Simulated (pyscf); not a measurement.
Structures and frequencies: ωB97X-D3(BJ)/def2-SVP in PySCF. MP2 and CC: frozen core, UHF for open shells. ΔMP2 is the change of the MP2 total energy from the triple- to the quadruple-zeta basis.

Problem. Estimate by transition-state theory (the high-pressure limit) the rate constant of •H₂C–CH₂–SH -> SH• + H₂C=CH₂ (doublet surface; C–S broken, none formed) at 600 K, with CCSD(T)/def2-TZVPP + ΔMP2(QZVPP) energies (ideal gas, 1 atm, RRHO with modes under 100 cm⁻¹ raised to 100, one conformer, R ln 2 for rigid chiral ones; no tunnelling).

Solution. The electronic barrier is 10.3 kcal/mol and the thermal terms add -0.8, so ΔG‡ = 9.5 kcal/mol. With k_BT/h = 1.25e+13 s⁻¹ and RT = 1.192 kcal/mol, k = 4.4e+09 s⁻¹, a half-life of 1.6e-10 s through this channel alone. Wigner's tunnelling factor for 312i cm⁻¹ would be 1.02. A shift of 1 kcal/mol in the barrier changes k by a factor 2.3. •H₂C–CH₂–SH lies 16.1 kcal/mol over its isomer H₃C–CH₂–S•, and others may lie lower still (electronic energy, ωB97M-D3(BJ)). One saddle was located; it need not be the lowest between these sides. The CCSD(T) − MP2 part came from the unnamed code, without density fitting, on the same reference. A UHF reference is spin-contaminated (<S²> up to 0.97), which harms MP2 most.
